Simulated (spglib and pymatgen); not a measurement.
A powder of TbInIr is hexagonal.

Simulated powder pattern, Cu Kα, λ = 1.54184 Å (kinematic, ideal powder, no thermal factors, no anomalous dispersion; the 18 strongest lines at most, above 1 %, up to 2θ = 90°):

```json
[
 {"2θ (°)": "23.87", "I/Imax (%)": "15"},
 {"2θ (°)": "26.28", "I/Imax (%)": "10.0"},
 {"2θ (°)": "32.90", "I/Imax (%)": "80"},
 {"2θ (°)": "35.80", "I/Imax (%)": "100"},
 {"2θ (°)": "36.83", "I/Imax (%)": "33"},
 {"2θ (°)": "41.98", "I/Imax (%)": "46"},
 {"2θ (°)": "43.49", "I/Imax (%)": "39"},
 {"2θ (°)": "45.53", "I/Imax (%)": "27"},
 {"2θ (°)": "48.86", "I/Imax (%)": "8.5"},
 {"2θ (°)": "51.00", "I/Imax (%)": "8.8"},
 {"2θ (°)": "56.33", "I/Imax (%)": "11"},
 {"2θ (°)": "59.93", "I/Imax (%)": "16"},
 {"2θ (°)": "63.64", "I/Imax (%)": "27"},
 {"2θ (°)": "66.35", "I/Imax (%)": "9.6"},
 {"2θ (°)": "67.46", "I/Imax (%)": "33"},
 {"2θ (°)": "77.74", "I/Imax (%)": "22"},
 {"2θ (°)": "82.72", "I/Imax (%)": "12"},
 {"2θ (°)": "84.16", "I/Imax (%)": "10"}
]
```

**Question.** Index the lines and give the lattice centring and cell parameters.

**Answer.** Centring P, a = b = 7.4554 Å, c = 3.9849 Å, α = β = 90.00°, γ = 120.00°. Lines: 23.87° (1 1 -2 0), 26.28° (1 0 -1 1), 32.90° (1 1 -2 1), 35.80° (2 0 -2 1), 36.83° (2 1 -3 0), 41.98° (3 0 -3 0), 43.49° (2 1 -3 1), 45.53° (0002), 48.86° (2 2 -4 0), 51.00° (3 1 -4 0), 56.33° (3 1 -4 1), 59.93° (2 1 -3 2), 63.64° (3 0 -3 2), 66.35° (4 1 -5 0), 67.46° (3 2 -5 1), 77.74° (2 0 -2 3)+(5 0 -5 1), 82.72° (2 1 -3 3)+(4 2 -6 1), 84.16° (4 1 -5 2). The structure behind the pattern has space group P-62m (No. 189); the lines alone need not fix it.

The structure is the DFT-relaxed one (GGA, GGA+U or r2SCAN) of Materials Project entry mp-22032. By spglib and pymatgen, symprec 0.01 Å.
